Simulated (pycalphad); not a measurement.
An equivalent pycalphad script:

```python
from pycalphad import Database, equilibrium, calculate, variables as v
import numpy as np
db = Database('COST507.tdb')
comps = ['ZR', 'AL', 'VA']
phases = ['AL2ZR', 'AL2ZR3', 'AL3ZR', 'AL3ZR2', 'AL3ZR5', 'AL4ZR5', 'ALZR', 'ALZR2', 'ALZR3', 'BCC_A2', 'FCC_A1', 'HCP_A3', 'LIQUID', 'OMEGA']
eq = equilibrium(db, comps, phases, {v.X('AL'): 0.029, v.T: np.arange(2300, 499, -40), v.P: 101325, v.N: 1}, output=['HM', 'SM'])
```

CALPHAD calculation (pycalphad, COST 507 light-alloy database (1999)), 1 atm. These are 1990s assessments: newer ones move some temperatures and phases. Amounts are mole fractions of atoms. Diffusion is slow at the low end, where real alloys seldom reach equilibrium.

Results at three of the temperatures:

```
T = 2300.00 K, P = 101325 Pa, N = 1 mol of atoms
G = -177778 J/mol, H = 85313 J/mol, S = 114.39 J/(mol K)  (SER reference)
chemical potentials (J/mol): Zr -175371, Al -258387
phase             fraction      x(Zr)      x(Al)
LIQUID              1.0000     0.9710     0.0290
```

```
T = 1780.00 K, P = 101325 Pa, N = 1 mol of atoms
G = -123562 J/mol, H = 45983 J/mol, S = 95.25 J/(mol K)  (SER reference)
chemical potentials (J/mol): Zr -121558, Al -190691
phase             fraction      x(Zr)      x(Al)
BCC_A2              1.0000     0.9710     0.0290
```

```
T = 540.00 K, P = 101325 Pa, N = 1 mol of atoms
G = -25929 J/mol, H = 3651 J/mol, S = 54.78 J/(mol K)  (SER reference)
chemical potentials (J/mol): Zr -23327, Al -113048
phase             fraction      x(Zr)      x(Al)
HCP_A3              0.9249     0.9889     0.0111
ALZR3               0.0751     0.7500     0.2500
```

Changes of the phase set, refined by bisection:

| T (K) | phases above | phases below |
|---|---|---|
| 2091.6 | liquid | bcc + liquid |
| 2011.1 | bcc + liquid | bcc |
| 1159.3 | bcc | bcc + hcp |
| 1154.9 | bcc + hcp | hcp |
| 716.0 | hcp | ALZR3 + hcp |

Database names, with the compositions (at.%) that they take in these runs: ALZR3: Zr 75 Al 25. BCC_A2 is bcc; HCP_A3 is hcp.
